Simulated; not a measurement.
Planning a run of the program on Sr3AlN3 (P6_3/m). The input:

```yaml
crystal:
  lattice:
    - [7.6614142586, 0.0, 0.0]
    - [-3.8307071293, 6.6349793769, 0.0]
    - [0.0, 0.0, 5.395857]
  atoms:
    - { symbol: Sr, position: [0.927824, 0.640649, 0.25] }
    - { symbol: Sr, position: [0.712825, 0.072176, 0.25] }
    - { symbol: Sr, position: [0.359351, 0.287175, 0.25] }
    - { symbol: Sr, position: [0.072176, 0.359351, 0.75] }
    - { symbol: Sr, position: [0.287175, 0.927824, 0.75] }
    - { symbol: Sr, position: [0.640649, 0.712825, 0.75] }
    - { symbol: Al, position: [0.66666667, 0.33333333, 0.75] }
    - { symbol: Al, position: [0.33333333, 0.66666667, 0.25] }
    - { symbol: "N", position: [0.893933, 0.589504, 0.75] }
    - { symbol: "N", position: [0.695571, 0.106067, 0.75] }
    - { symbol: "N", position: [0.410496, 0.304429, 0.75] }
    - { symbol: "N", position: [0.106067, 0.410496, 0.25] }
    - { symbol: "N", position: [0.304429, 0.893933, 0.25] }
    - { symbol: "N", position: [0.589504, 0.695571, 0.25] }
kpoints:
  mp_grid: { grid: [6, 6, 6] }
hamiltonian:
  xc: pbe
  pseudopotentials: { kind: paw, paw: { folder: soft_1 } }
scf:
  occupations: { method: fixed }
gw:
  n_empty_bands: 188
  ecut_chi: 110
  qp_bands: [v1, c1]
  qp_kpoints: []
  bse:
    transition_bands: [v4, c2]
    qp_source: scissors
    spin: singlet
    broadening: 0.1
    e_max: 3
    de: 0.05
    n_excitons: 8
    scissors: 0.436
```

```sh
dft run input.yaml --threads 2 --pin off --max-ram 92160MiB --backend cuda --events-out ev --progress --plain --runs-dir out --devices 1 --max-vram 13GiB
```

**Question.** How long will it take on 1 × NVIDIA H100 80GB HBM3 (shared by 6 runs) with 2 threads of AMD EPYC 7R13 (Zen 3), shared host, and how much memory?

It took 2.3 min; on shared hardware allow 70 s to 4.7 min. Peak host memory was 4.7 GiB. The sizes that set the cost: 5329 plane waves a state, 32 irreducible k points, 236 bands summed, 705 plane waves in the screening, 1762 rows in the electron-hole matrix and 9 SCF cycles.

The kernel grows as the square of the matrix size, and full diagonalisation as its cube.

[Paths, hosts, dates, memory and timing lines, banners, echoed tables and standing remarks are left out of the program output.]

[Logs are printed without paths, hosts, clocks, repeated set-up lines and the standing remarks that a program may print on its own settings, such as how far it seeks lower states.]

[Runs of the session that timed out or met a known fault of the program may be left out.]

[Cells called generated may have been cut or substituted from an entry of the Crystallography Open Database or the Materials Project.]

[Hosts, paths, dates, database ids (printed as entryN), source tags and the programs' standing remarks are cut or masked in the printed files.]
